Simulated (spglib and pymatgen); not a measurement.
The cell below is in an arbitrary setting: basis, origin, orientation and order of atoms are not standard.

```
Ga3Pt2
1.0
    6.36582    -3.67531     0.00000
   -2.12194     3.67531     5.24720
   -2.12194    -3.67531     0.00000
Ga Pt
6 4
Cartesian
  0.48563   0.06564   1.70335
  2.60757  -3.60967   1.70335
 -1.63633  -1.15945   5.08223
 -1.63629   1.29073   3.21391
  0.48565  -2.38458   3.21391
  2.60755  -1.15945   5.08223
  2.60757  -3.60967   4.20899
  0.48563   0.06564   4.20899
  0.48565  -2.38458   0.70827
  2.60759  -6.05989   0.70827
```

### Question
Reduce this cell to its standard setting and name the space group.

### Answer
Trigonal, point group -3m, Pearson symbol hP5; the primitive cell holds 5 atoms. Sites, in one of the equivalent choices of origin:

Space group P-3m1 (No. 164); a = b = 4.244 Å, c = 5.247 Å, α = β = 90.00°, γ = 120.00°

| atom | site | symmetry | x | y | z |
|---|---|---|---|---|---|
| Ga | 1a | -3m. | 0.0000 | 0.0000 | 0.0000 |
| Ga | 2d | 3m. | 0.6667 | 0.3333 | 0.3561 |
| Pt | 2d | 3m. | 0.3333 | 0.6667 | 0.1664 |

The structure is the DFT-relaxed one (GGA, GGA+U or r2SCAN) of Materials Project entry mp-21400. (spglib and pymatgen; tolerance 0.01 Å.)
